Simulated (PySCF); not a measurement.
Gas-phase reaction: 2 GeH₃ + C₃H₅ (allyl) ⇌ 2 GeH₂ + C₃H₇ (n-propyl)

Computed with PySCF and rigid-rotor harmonic-oscillator thermochemistry at 1 bar. S°(298 K) at PBE0/def2-TZVP differs from the NASA 1993 table for C₃H₅ (allyl) (-17 J/mol/K); whether the harmonic model or the table's entry is off was not settled. † marks an energy on the PBE0/def2-TZVP geometry and frequencies; other levels use their own. Open shells (unrestricted): GeH₃ (multiplicity 2), C₃H₅ (allyl) (multiplicity 2), C₃H₇ (n-propyl) (multiplicity 2); the rest are closed-shell singlets. B3LYP is the form with VWN-RPA correlation. Ge: all electrons, no relativistic terms. No R ln 2 is added for the mirror-image form of C₃H₇ (n-propyl). GeH₃, GeH₂: computed as isolated molecules; such fragments, hydroxides, amides, oligomers or adducts are transient or little studied in the gas. The harmonic model lacks anharmonicity and excited electronic states, which grow with temperature; levels with a mode under 35 cm⁻¹ are left out. Internal rotation in C₃H₇ (n-propyl) is treated as a harmonic vibration of one conformer, which makes the entropy rough.

```json
[
 {"level": "B3LYP/def2-TZVP†", "ΔE electronic, kJ": "-17", "ΔH°(298 K), kJ": "-6", "ΔS°(298 K), J/K": "12", "ΔG°(800 K), kJ": "-14"},
 {"level": "M06-2X/def2-TZVP†", "ΔE electronic, kJ": "-6", "ΔH°(298 K), kJ": "6", "ΔS°(298 K), J/K": "12", "ΔG°(800 K), kJ": "-3"},
 {"level": "PBE/def2-SVP", "ΔE electronic, kJ": "-5", "ΔH°(298 K), kJ": "6", "ΔS°(298 K), J/K": "10", "ΔG°(800 K), kJ": "-1"},
 {"level": "PBE/def2-TZVP†", "ΔE electronic, kJ": "-5", "ΔH°(298 K), kJ": "7", "ΔS°(298 K), J/K": "12", "ΔG°(800 K), kJ": "-1"},
 {"level": "PBE0/def2-SVP†", "ΔE electronic, kJ": "-1", "ΔH°(298 K), kJ": "11", "ΔS°(298 K), J/K": "12", "ΔG°(800 K), kJ": "3"},
 {"level": "PBE0/def2-TZVP", "ΔE electronic, kJ": "0", "ΔH°(298 K), kJ": "12", "ΔS°(298 K), J/K": "12", "ΔG°(800 K), kJ": "4"},
 {"level": "r2SCAN/def2-TZVP†", "ΔE electronic, kJ": "32", "ΔH°(298 K), kJ": "44", "ΔS°(298 K), J/K": "12", "ΔG°(800 K), kJ": "36"},
 {"level": "ωB97M-V/def2-TZVP†", "ΔE electronic, kJ": "-24", "ΔH°(298 K), kJ": "-13", "ΔS°(298 K), J/K": "12", "ΔG°(800 K), kJ": "-21"}
]
```
ΔH° is lowest at ωB97M-V/def2-TZVP† and highest at r2SCAN/def2-TZVP†. No reference value is set beside these.
